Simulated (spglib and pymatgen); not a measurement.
# Cs2PbClF6 in Fm-3m

Space group Fm-3m (No. 225); a = b = c = 9.9494 Å, α = β = γ = 90.00°

```csv
atom,site,symmetry,x,y,z
Cs,8c,-43m,0.2500,0.2500,0.2500
Pb,4b,m-3m,0.5000,0.5000,0.5000
Cl,4a,m-3m,0.0000,0.0000,0.0000
F,24e,4m.m,0.0000,0.0000,0.2873
```

Q: Decompose the zone-centre vibrations into irreducible representations and say which are IR or Raman active.

A: Point group m-3m, 10 atoms in the primitive cell, 30 modes. Γ = A1g + Eg + T1g + 2T2g + 5T1u + T2u. Acoustic: T1u. IR active: 4T1u. Raman active: A1g + Eg + 2T2g. Silent: T1g + T2u. (Labels as in phonopy's character tables, standard setting.)

The structure is the DFT-relaxed one (GGA, GGA+U or r2SCAN) of Materials Project entry mp-989549. Analysis: spglib and pymatgen, 0.01 Å.
